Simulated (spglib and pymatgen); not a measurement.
Total pair distribution g(r) of the ideal crystal, all pairs weighted alike, broadened by a Gaussian of σ = 0.08 Å:

(r (Å), g(r)): (0.6, 0.00); (0.7, 0.01); (0.8, 0.22); (0.9, 1.62); (1.0, 2.62); (1.1, 0.91); (1.2, 0.07); (1.3, 0.01); (1.4, 0.24); (1.5, 1.20); (1.6, 1.59); (1.7, 1.15); (1.8, 0.66); (1.9, 0.12); (2.0, 0.02); (2.1, 0.16); (2.2, 0.49); (2.3, 0.67); (2.4, 0.75); (2.5, 0.87); (2.6, 0.76); (2.7, 0.86); (2.8, 1.16); (2.9, 1.42); (3.0, 1.65); (3.1, 1.60); (3.2, 1.48); (3.3, 1.38); (3.4, 1.11); (3.5, 0.65); (3.6, 0.61); (3.7, 1.08); (3.8, 1.19); (3.9, 1.18); (4.0, 1.37); (4.1, 1.22); (4.2, 1.12); (4.3, 1.11); (4.4, 0.91); (4.5, 0.96); (4.6, 0.95); (4.7, 0.95); (4.8, 0.69); (4.9, 0.49); (5.0, 0.68); (5.1, 0.80); (5.2, 0.79); (5.3, 0.95); (5.4, 0.97); (5.5, 0.98); (5.6, 1.01); (5.7, 0.77); (5.8, 0.90); (5.9, 1.21); (6.0, 1.31)

Pick the candidate that matches the pair distribution.
(A) FePH2O5, C2/c (No. 15), a = 6.7617 Å, b = 7.8590 Å, c = 7.5489 Å, α = γ = 90.00°, β = 113.96°
(B) NdP3H6O12, P-6 (No. 174), a = b = 6.7965 Å, c = 6.0891 Å, α = β = 90.00°, γ = 120.00°
(C) YPH4O6, C2/c (No. 15), a = 6.2492 Å, b = 15.0481 Å, c = 5.6122 Å, α = γ = 90.00°, β = 115.36°

C, YPH4O6, C2/c (No. 15), a = 6.2492 Å, b = 15.0481 Å, c = 5.6122 Å, α = γ = 90.00°, β = 115.36°

Other candidates: FePH2O5, DFT-relaxed, Materials Project mp-1188668; NdP3H6O12, DFT-relaxed, Materials Project mp-1191473.

Structure: Materials Project mp-1190484, relaxed with DFT. By spglib and pymatgen, symprec 0.01 Å.
